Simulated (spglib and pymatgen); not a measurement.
Simulated powder pattern, Cu Kα, λ = 1.54184 Å (kinematic, ideal powder, no thermal factors, no anomalous dispersion; the 14 strongest lines at most, above 1 %, up to 2θ = 90°):

| 2θ (°) | I/Imax (%) |
|---|---|
| 21.52 | 15 |
| 35.50 | 67 |
| 41.89 | 100 |
| 43.85 | 14 |
| 56.05 | 4.2 |
| 63.75 | 24 |
| 68.12 | 30 |
| 75.14 | 22 |
| 79.24 | 3.5 |
| 85.96 | 11 |
| 89.95 | 11 |

Q: Which structure gives this pattern?
A) Er(CoB)2, I4/mmm (No. 139), a = b = 3.5182 Å, c = 9.2034 Å, α = β = γ = 90.00°
B) Gd(CoGe)2, I4/mmm (No. 139), a = b = 3.9504 Å, c = 10.0919 Å, α = β = γ = 90.00°
C) GdCoC2, Amm2 (No. 38), a = 3.6430 Å, b = 4.4838 Å, c = 6.0039 Å, α = β = γ = 90.00°
D) GdErCo4, F-43m (No. 216), a = b = c = 7.1521 Å, α = β = γ = 90.00°

A: D, GdErCo4, F-43m (No. 216), a = b = c = 7.1521 Å, α = β = γ = 90.00°

Other candidates: Gd(CoGe)2, DFT-relaxed, Materials Project mp-542988; GdCoC2, DFT-relaxed, Materials Project mp-1018146; Er(CoB)2, DFT-relaxed, Materials Project mp-568509.

Structure: Materials Project mp-1224689, relaxed with DFT. By spglib and pymatgen, symprec 0.01 Å.
